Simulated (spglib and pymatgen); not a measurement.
**Sr₂GaGeN in P2₁/m**

Space group P2₁/m (No. 11); a = 6.9618 Å, b = 4.1027 Å, c = 8.8156 Å, α = 90.00°, β = 108.57°, γ = 90.00°

| atom | site | symmetry | x | y | z |
|---|---|---|---|---|---|
| Sr | 2e | m | 0.2981 | 0.7500 | 0.0340 |
| Sr | 2e | m | 0.6854 | 0.2500 | 0.3782 |
| Ga | 2e | m | 0.0367 | 0.2500 | 0.7523 |
| Ge | 2e | m | 0.1770 | 0.2500 | 0.2997 |
| N | 2e | m | 0.3236 | 0.2500 | 0.8291 |

How many optical modes are there at Γ, of which symmetry, and which show in IR and Raman spectra?

Point group 2/m, 10 atoms in the primitive cell, 30 modes. Γ = 10Ag + 5Bg + 5Au + 10Bu. Acoustic: Au + 2Bu. IR active: 4Au + 8Bu. Raman active: 10Ag + 5Bg. Silent: none. (Labels as in phonopy's character tables, standard setting.)

State what symmetry allows for the dielectric, piezoelectric and elastic tensors.


| Quantity | Value |
|---|---|
| Point group | 2/m |
| Centre of inversion | yes |
| Chiral (Sohncke) group | no |
| Spontaneous polarisation | forbidden |
| Dielectric tensor | 4 independent; non-zero ε11, ε22, ε33, ε13 |
| Piezoelectric tensor | all zero |
| Elastic tensor | 13 independent; non-zero C11, C12, C13, C15, C22, C23, C25, C33, C35, C44, C46, C55, C66 |

(Cartesian frame: b along y, a along x; Voigt indices.)

The structure is the DFT-relaxed one (GGA, GGA+U or r2SCAN) of Materials Project entry mp-867219. Analysis: spglib and pymatgen, 0.01 Å.
